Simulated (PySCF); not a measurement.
Si(Cl)2(Br)(Me) (CH3BrCl2Si), SMILES C[Si](Cl)(Cl)Br. Atoms are numbered in the order given.

```xyz
8

C     -0.7929    -2.1227     0.0000
Si    -0.4854    -0.2917     0.0000
Cl    -1.3271     0.5780    -1.6701
Cl    -1.3271     0.5780     1.6701
Br     1.6926     0.1327     0.0000
H     -0.3457    -2.5798    -0.8960
H     -0.3457    -2.5798     0.8960
H     -1.8764    -2.3194     0.0000
```
Charge 0, spin multiplicity 1.

The structure is a stationary point at TPSSh-D3(BJ)/def2-SVP.

Two levels are set side by side: PBE/pcSseg-1 (PySCF) and KT2/pcSseg-1 (PySCF). GIAO shifts against HCl (³⁵Cl), TMS (²⁹Si), TMS (¹H), TMS (¹³C) at the same level; non-relativistic, no solvent, atoms listed together averaged. Without spin–orbit terms, shifts of atoms bonded to Cl or Br come out too high at both levels. Differences are taken from unrounded values.

```tsv
quantity	PBE
δ(¹³C) of C1 (ppm)	18.3
δ(²⁹Si) of Si2 (ppm)	57.0
δ(³⁵Cl) of Cl3, Cl4 (ppm)	189.6
δ(¹H) of H6, H7, H8 (ppm)	1.31
```

Question: These are the PBE values. What does KT2 give? (An estimate is asked for; the answer gives what the named calculation found.)

Answer: 
```csv
quantity,KT2,PBE minus KT2
δ(¹³C) of C1 (ppm),18.6,-0.2
δ(²⁹Si) of Si2 (ppm),54.3,2.8
"δ(³⁵Cl) of Cl3, Cl4 (ppm)",189.6,0.0
"δ(¹H) of H6, H7, H8 (ppm)",1.32,-0.01
```

Rough cost on one machine, each run with all the roots and properties that it gave: KT2 against PBE within a factor of 2.
